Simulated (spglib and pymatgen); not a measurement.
```cif
data_As4Ti4Zr4
_chemical_formula_sum 'Zr4 Ti4 As4'
_space_group_name_H-M_alt 'I4/mmm'
_space_group_IT_number 139
_space_group_name_Hall '-I 4 2'
_cell_length_a 3.78099
_cell_length_b 3.78099
_cell_length_c 14.89012
_cell_angle_alpha 90.000
_cell_angle_beta 90.000
_cell_angle_gamma 90.000
loop_
_atom_site_label
_atom_site_type_symbol
_atom_site_symmetry_multiplicity
_atom_site_Wyckoff_symbol
_atom_site_fract_x
_atom_site_fract_y
_atom_site_fract_z
_atom_site_occupancy
Zr1 Zr 4 e 0.00000 0.00000 0.32066 1
Ti1 Ti 4 c 0.00000 0.50000 0.00000 1
As1 As 4 e 0.00000 0.00000 0.12944 1
```

Q: Decompose the zone-centre vibrations into irreducible representations and say which are IR or Raman active.

A: Point group 4/mmm, 6 atoms in the primitive cell, 18 modes. Γ = 2A1g + 2Eg + 3A2u + B2u + 4Eu. Acoustic: A2u + Eu. IR active: 2A2u + 3Eu. Raman active: 2A1g + 2Eg. Silent: B2u. (Labels as in phonopy's character tables, standard setting.)

Q: State what symmetry allows for the dielectric, piezoelectric and elastic tensors.

A: 
| Property | Result |
|---|---|
| Point group | 4/mmm |
| Centre of inversion | yes |
| Chiral (Sohncke) group | no |
| Spontaneous polarisation | forbidden |
| Dielectric tensor | 2 independent; non-zero ε11, ε22, ε33 |
| Piezoelectric tensor | all zero |
| Elastic tensor | 6 independent; non-zero C11, C12, C13, C22, C23, C33, C44, C55, C66 |

(Cartesian frame: a along x, b in the xy plane; Voigt indices.)

The structure is the DFT-relaxed one (GGA, GGA+U or r2SCAN) of Materials Project entry mp-30147. By spglib and pymatgen, symprec 0.01 Å.
